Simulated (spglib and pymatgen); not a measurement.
```cif
data_O16S4Sn4
_chemical_formula_sum 'Sn4 S4 O16'
_space_group_name_H-M_alt 'Pnma'
_space_group_IT_number 62
_space_group_name_Hall '-P 2ac 2n'
_cell_length_a 8.87571
_cell_length_b 5.35789
_cell_length_c 7.17818
_cell_angle_alpha 90.000
_cell_angle_beta 90.000
_cell_angle_gamma 90.000
loop_
_atom_site_label
_atom_site_type_symbol
_atom_site_symmetry_multiplicity
_atom_site_Wyckoff_symbol
_atom_site_fract_x
_atom_site_fract_y
_atom_site_fract_z
_atom_site_occupancy
Sn1 Sn 4 c 0.21409 0.25000 0.22017 1
S1 S 4 c 0.08031 0.25000 0.67585 1
O1 O 4 c 0.07087 0.75000 0.40037 1
O2 O 4 c 0.20026 0.25000 0.53037 1
O3 O 8 d 0.10433 0.02443 0.79346 1
```

Compute the powder pattern for Cu Kα radiation (λ = 1.54184 Å).

Simulated powder pattern, Cu Kα, λ = 1.54184 Å (kinematic, ideal powder, no thermal factors, no anomalous dispersion; the 30 strongest lines at most, above 1 %, up to 2θ = 90°):

```
2θ (°)  d (Å)  I/Imax (%)          hkl
------  -----  ----------  -----------
15.88   5.581         5.7        (101)
20.01   4.438          26        (200)
20.69   4.294          31        (011)
24.81   3.589          45        (002)
26.07   3.418          28        (210)
26.79   3.327         7.2        (102)
28.93   3.086         100        (211)
31.65   2.827          11        (112)
32.07   2.791          12        (202)
33.45   2.679          25        (020)
36.30   2.475          14        (212)
39.28   2.293          14        (220)
41.33   2.185          24  (013)+(221)
42.09   2.147         8.0        (022)
42.62   2.121         8.7        (113)
42.65   2.120          16        (401)
43.36   2.087         8.2        (122)
44.18   2.050         8.3        (410)
46.04   1.971          14        (411)
46.32   1.960          14        (213)
47.02   1.933          12        (222)
52.03   1.758         7.6        (313)
55.26   1.662         8.6        (421)
56.57   1.627         5.9        (403)
57.05   1.614          13        (231)
63.24   1.470         6.7        (124)
64.29   1.449         5.2        (601)
66.11   1.413         5.7        (224)
67.33   1.391         4.7        (423)
75.55   1.259         4.7        (523)
```

Structure: Materials Project mp-542967, relaxed with DFT. By spglib and pymatgen, symprec 0.01 Å.
